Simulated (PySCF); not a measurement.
Gas-phase reaction: 4 ZnCH3 + C2H4 = 4 ZnH2 + 2 C3H4 (allene)

Computed with PySCF (xtb for GFN2) and rigid-rotor harmonic-oscillator thermochemistry at 1 bar. † marks an energy on the PBE0/def2-TZVP geometry and frequencies; other levels use their own. CCSD(T) freezes the core. Open shells (unrestricted): ZnCH3 (multiplicity 2); the rest are closed-shell singlets. GFN2 has no spin-polarisation term. B3LYP is the form with VWN-RPA correlation. Zn: all electrons, no relativistic terms. ZnCH3, ZnH2: computed as isolated molecules; such fragments, hydroxides, amides, oligomers or adducts are transient or little studied in the gas. CCSD(T) isn't extrapolated to the basis-set limit; its ΔH°(298 K) is 82.7 kJ in def2-SVP and 88.4 kJ in def2-TZVPP. The harmonic model lacks anharmonicity and excited electronic states, which grow with temperature; levels with a mode under 35 cm⁻¹ are left out.

```tsv
level	ΔE electronic, kJ	ΔH°(298 K), kJ	ΔS°(298 K), J/K	ΔG°(1800 K), kJ
B3LYP/def2-TZVP†	151	76	52	-63
CCSD(T)/def2-SVP†	158	83	52	-56
GFN2-xTB	-368	-455	50	-604
M06-2X/def2-TZVP†	237	162	52	23
PBE/def2-TZVP†	161	86	52	-53
PBE0/def2-QZVP†	190	115	52	-24
r2SCAN/def2-TZVP†	165	90	52	-49
LDA/def2-TZVP†	130	55	52	-84
```
ΔH° is lowest at GFN2-xTB and highest at M06-2X/def2-TZVP†. No reference value is set beside these.
